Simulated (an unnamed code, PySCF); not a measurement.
Reaction (SMILES): CC(C)O → [OH] (HO) + C[CH]C (the C-O bond at the site shown breaks; other sites are not compared here)
Structures are relaxed separately at B3LYP-D3(BJ)/def2-TZVP in the unnamed code, one conformer each, not searched for the lowest.

Wanted: bond dissociation energy (enthalpy at 298 K, with B3LYP-D3(BJ) rigid-rotor harmonic-oscillator terms from PySCF), in kcal/mol. Valence correlation only, unless marked. Open shells are spin-unrestricted. No spin-orbit coupling. No relativistic terms. CBS marks a two-point X^-3 extrapolation of the correlation energy; Hartree-Fock from the larger set. [CCSD(T)-MP2]/basis is that difference in the basis named.

```json
[
 {"level": "PBE-D4/def2-TZVPD", "program": "unnamed code + dftd4", "bond dissociation energy (kcal/mol)": "94.2"},
 {"level": "revPBE-D4/def2-TZVPD", "program": "unnamed code + dftd4", "bond dissociation energy (kcal/mol)": "89.8"},
 {"level": "PBE0-D3(BJ)/def2-TZVPD", "program": "unnamed code + dftd3", "bond dissociation energy (kcal/mol)": "90.8"},
 {"level": "PBE0/def2-TZVPD", "program": "unnamed code", "bond dissociation energy (kcal/mol)": "89.8"},
 {"level": "HSE06/def2-TZVPD", "program": "unnamed code", "bond dissociation energy (kcal/mol)": "90.0"},
 {"level": "CAM-B3LYP-D3(BJ)/def2-TZVPD", "program": "unnamed code + dftd3", "bond dissociation energy (kcal/mol)": "91.3"},
 {"level": "CAM-B3LYP-D4/def2-TZVPD", "program": "unnamed code + dftd4", "bond dissociation energy (kcal/mol)": "91.4"},
 {"level": "CAM-B3LYP/def2-TZVPD", "program": "unnamed code", "bond dissociation energy (kcal/mol)": "90.5"},
 {"level": "B2GP-PLYP-D4/def2-TZVPD", "program": "unnamed code + dftd4", "bond dissociation energy (kcal/mol)": "92.4"},
 {"level": "B2GP-PLYP/def2-TZVPD", "program": "unnamed code", "bond dissociation energy (kcal/mol)": "91.9"},
 {"level": "B2PLYP-D3(BJ)/def2-TZVPD", "program": "unnamed code + dftd3", "bond dissociation energy (kcal/mol)": "91.8"},
 {"level": "B2PLYP-D4/def2-TZVPD", "program": "unnamed code + dftd4", "bond dissociation energy (kcal/mol)": "91.8"},
 {"level": "B2PLYP/def2-TZVPD", "program": "unnamed code", "bond dissociation energy (kcal/mol)": "91.0"},
 {"level": "SCS-MP2/STO-3G", "program": "unnamed code", "bond dissociation energy (kcal/mol)": "81.4"},
 {"level": "CCSD/6-31G", "program": "unnamed code", "bond dissociation energy (kcal/mol)": "74.5"},
 {"level": "RI-MP2/CBS(cc-pVTZ,cc-pVQZ)+[CCSD(T)-MP2]/cc-pVTZ", "program": "unnamed code", "bond dissociation energy (kcal/mol)": "[?]"}
]
```

### Question
What belongs in the gaps?

### Answer

- RI-MP2/CBS(cc-pVTZ,cc-pVQZ)+[CCSD(T)-MP2]/cc-pVTZ, bond dissociation energy (kcal/mol): 96.4
